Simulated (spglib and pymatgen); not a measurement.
Space group Immm (No. 71); a = 9.1120 Å, b = 9.3905 Å, c = 9.6895 Å, α = β = γ = 90.00°

| atom | site | symmetry | x | y | z |
|---|---|---|---|---|---|
| Tm | 8l | m.. | 0.0000 | 0.3023 | 0.2647 |
| Tm | 8m | .m. | 0.1946 | 0.0000 | 0.3273 |
| Tm | 8n | ..m | 0.2160 | 0.1800 | 0.0000 |
| Ga | 2b | mmm | 0.5000 | 0.0000 | 0.0000 |
| Ga | 2d | mmm | 0.0000 | 0.5000 | 0.0000 |
| Ni | 4h | m2m | 0.0000 | 0.1512 | 0.5000 |
| Ni | 4i | mm2 | 0.0000 | 0.0000 | 0.1221 |

List the spots of the zero-order Laue zone for the beam along [001].

one of each Friedel pair, out to 0.49 1/Å (kinematic intensities, thin crystal, no double diffraction; above 0.5 % of the strongest):

| hkl | g (1/Å) | d (Å) | I (%) |
|---|---|---|---|
| 110 | 0.153 | 6.539 | 2.9 |
| 1 -1 0 | 0.153 | 6.539 | 2.9 |
| 200 | 0.219 | 4.556 | 0.7 |
| 220 | 0.306 | 3.270 | 6.0 |
| 2 -2 0 | 0.306 | 3.270 | 6.0 |
| 130 | 0.338 | 2.960 | 10.0 |
| 1 -3 0 | 0.338 | 2.960 | 10.0 |
| 310 | 0.346 | 2.890 | 33 |
| 3 -1 0 | 0.346 | 2.890 | 33 |
| 040 | 0.426 | 2.348 | 29 |
| 400 | 0.439 | 2.278 | 100 |
| 330 | 0.459 | 2.180 | 1.0 |
| 3 -3 0 | 0.459 | 2.180 | 1.0 |
| 420 | 0.488 | 2.050 | 4.0 |
| 4 -2 0 | 0.488 | 2.050 | 4.0 |

Structure: Materials Project mp-1188961, relaxed with DFT. Worked out with spglib and pymatgen to 0.01 Å.
